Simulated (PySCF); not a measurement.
Gas-phase reaction: 2 SiHCl2 + SiCl2 = SiCl4 + 2 SiHCl

Method: PySCF energies plus ideal-gas RRHO corrections (1 bar). † marks an energy on the PBE0/def2-TZVP geometry and frequencies; other levels use their own. MP2 freezes the core. 6-31G* has spherical d functions here. Open shells (unrestricted): SiHCl2 (multiplicity 2); the rest are closed-shell singlets. SiHCl2, SiHCl: computed as isolated molecules; such fragments, hydroxides, amides, oligomers or adducts are transient or little studied in the gas. MP2 isn't extrapolated to the basis-set limit; its ΔH°(298 K) is -75.4 kJ in def2-SVP and -72.8 kJ in def2-TZVPP. The harmonic model lacks anharmonicity and excited electronic states, which grow with temperature; levels with a mode under 35 cm⁻¹ are left out.

| level | ΔE electronic, kJ | ΔH°(298 K), kJ | ΔS°(298 K), J/K | ΔG°(600 K), kJ |
|---|---|---|---|---|
| BLYP/def2-TZVP† | -42 | -46 | -41 | -22 |
| HF/6-31G* | -12 | -17 | -41 | 8 |
| M06-2X/def2-TZVP† | -58 | -62 | -41 | -38 |
| MP2/def2-SVP† | -71 | -75 | -41 | -52 |
| MP2/def2-TZVPP† | -69 | -73 | -41 | -49 |
ΔH° is lowest at MP2/def2-SVP† and highest at HF/6-31G*. No reference value is set beside these.
